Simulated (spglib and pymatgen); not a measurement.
Space group Cmmm (No. 65); a = 14.7400 Å, b = 14.8275 Å, c = 4.4945 Å, α = β = γ = 90.00°

```
atom  site  symmetry       x       y       z
----  ----  --------  ------  ------  ------
La      8p       ..m  0.1742  0.1373  0.0000
La      2c       mmm  0.0000  0.5000  0.5000
In      8q       ..m  0.1551  0.3081  0.5000
In      4i       m2m  0.0000  0.3045  0.0000
In      4j       m2m  0.5000  0.3388  0.5000
In      4h       2mm  0.2250  0.5000  0.5000
In      2a       mmm  0.0000  0.0000  0.0000
Ni      8p       ..m  0.3615  0.0830  0.0000
Ni      4h       2mm  0.4081  0.5000  0.5000
```

Q: Expand the sites to the full conventional cell.

A: 44 atoms, in fractional coordinates:

```
atom       x       y       z
----  ------  ------  ------
La    0.1742  0.1373  0.0000
La    0.1742  0.8627  0.0000
La    0.3258  0.3627  0.0000
La    0.3258  0.6373  0.0000
La    0.6742  0.3627  0.0000
La    0.6742  0.6373  0.0000
La    0.8258  0.1373  0.0000
La    0.8258  0.8627  0.0000
La    0.0000  0.5000  0.5000
La    0.5000  0.0000  0.5000
In    0.1551  0.3081  0.5000
In    0.1551  0.6919  0.5000
In    0.3449  0.1919  0.5000
In    0.3449  0.8081  0.5000
In    0.6551  0.1919  0.5000
In    0.6551  0.8081  0.5000
In    0.8449  0.3081  0.5000
In    0.8449  0.6919  0.5000
In    0.0000  0.3045  0.0000
In    0.0000  0.6955  0.0000
In    0.5000  0.1955  0.0000
In    0.5000  0.8045  0.0000
In    0.0000  0.1612  0.5000
In    0.0000  0.8388  0.5000
In    0.5000  0.3388  0.5000
In    0.5000  0.6612  0.5000
In    0.2250  0.5000  0.5000
In    0.2750  0.0000  0.5000
In    0.7250  0.0000  0.5000
In    0.7750  0.5000  0.5000
In    0.0000  0.0000  0.0000
In    0.5000  0.5000  0.0000
Ni    0.1385  0.4170  0.0000
Ni    0.1385  0.5830  0.0000
Ni    0.3615  0.0830  0.0000
Ni    0.3615  0.9170  0.0000
Ni    0.6385  0.0830  0.0000
Ni    0.6385  0.9170  0.0000
Ni    0.8615  0.4170  0.0000
Ni    0.8615  0.5830  0.0000
Ni    0.0919  0.0000  0.5000
Ni    0.4081  0.5000  0.5000
Ni    0.5919  0.5000  0.5000
Ni    0.9081  0.0000  0.5000
```

The structure is the DFT-relaxed one (GGA, GGA+U or r2SCAN) of Materials Project entry mp-1192186. By spglib and pymatgen, symprec 0.01 Å.
